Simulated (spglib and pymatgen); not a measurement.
Space group P6/mmm (No. 191); a = b = 9.6685 Å, c = 4.3404 Å, α = β = 90.00°, γ = 120.00°

```tsv
atom	site	symmetry	x	y	z
Eu	2d	-6m2	0.3333	0.6667	0.5000
Eu	1a	6/mmm	0.0000	0.0000	0.0000
Al	6k	m2m	0.3024	0.3024	0.5000
Al	3f	mmm	0.0000	0.5000	0.0000
Pd	6l	mm2	0.1840	0.3680	0.0000
```

In the conventional cell, repeated periodically, the Pd atom at (0.1840, 0.3680, 0.0000) of the first cell is removed; no atom relaxes.

Task: Which space group has the crystal after this change?

Result: Orthorhombic, point group mm2 (order 4, from 24), Pearson symbol oS34. Geometry alone; nothing is said of energy. Sites in one of the equivalent settings:

Space group Amm2 (No. 38); a = 4.340 Å, b = 9.669 Å, c = 16.746 Å, α = β = γ = 90.00°

```json
[
 {"atom": "Eu", "site": "2b", "symmetry": "mm2", "x": "0.5000", "y": "0.5000", "z": "0.1667"},
 {"atom": "Eu", "site": "2b", "symmetry": "mm2", "x": "0.5000", "y": "0.5000", "z": "0.8333"},
 {"atom": "Eu", "site": "2a", "symmetry": "mm2", "x": "0.0000", "y": "0.0000", "z": "0.0000"},
 {"atom": "Al", "site": "4e", "symmetry": "m..", "x": "0.5000", "y": "0.3488", "z": "0.3488"},
 {"atom": "Al", "site": "4e", "symmetry": "m..", "x": "0.5000", "y": "0.1512", "z": "0.1512"},
 {"atom": "Al", "site": "4e", "symmetry": "m..", "x": "0.5000", "y": "0.1976", "z": "0.5000"},
 {"atom": "Al", "site": "4d", "symmetry": "m..", "x": "0.0000", "y": "0.2500", "z": "0.2500"},
 {"atom": "Al", "site": "2a", "symmetry": "mm2", "x": "0.0000", "y": "0.0000", "z": "0.5000"},
 {"atom": "Pd", "site": "4d", "symmetry": "m..", "x": "0.0000", "y": "0.2760", "z": "0.0920"},
 {"atom": "Pd", "site": "4d", "symmetry": "m..", "x": "0.0000", "y": "0.2240", "z": "0.4080"},
 {"atom": "Pd", "site": "2a", "symmetry": "mm2", "x": "0.0000", "y": "0.0000", "z": "0.8160"}
]
```

The structure is the DFT-relaxed one (GGA, GGA+U or r2SCAN) of Materials Project entry mp-1189717. Worked out with spglib and pymatgen to 0.01 Å.
